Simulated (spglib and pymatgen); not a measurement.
**Sr$_{2}$CaWO$_{6}$ in I4/m**

Space group I4/m (No. 87); a = b = 5.8345 Å, c = 8.4487 Å, α = β = γ = 90.00°

```tsv
atom	site	symmetry	x	y	z
Sr	4d	-4..	0.0000	0.5000	0.2500
Ca	2b	4/m..	0.0000	0.0000	0.5000
W	2a	4/m..	0.0000	0.0000	0.0000
O	8h	m..	0.2935	0.1621	0.0000
O	4e	4..	0.0000	0.0000	0.2314
```

The cell is strained by +2 % along [001]; perpendicular directions and fractional coordinates are kept.

**Question.** Which space group has the crystal after this change?

**Answer.** Tetragonal, point group 4/m (order 8, from 8), Pearson symbol tI20. Sites in one of the equivalent settings:

Space group I4/m (No. 87); a = 5.8345 Å, b = 5.8345 Å, c = 8.6177 Å, α = 90.00°, β = 90.00°, γ = 90.00°

| atom | site | symmetry | x | y | z |
|---|---|---|---|---|---|
| Sr | 4d | -4.. | 0.0000 | 0.5000 | 0.2500 |
| Ca | 2b | 4/m.. | 0.0000 | 0.0000 | 0.5000 |
| W | 2a | 4/m.. | 0.0000 | 0.0000 | 0.0000 |
| O | 8h | m.. | 0.2935 | 0.1621 | 0.0000 |
| O | 4e | 4.. | 0.0000 | 0.0000 | 0.2314 |

Coordinates from mp-1078671 of the Materials Project (computed, not measured). (spglib and pymatgen; tolerance 0.01 Å.)
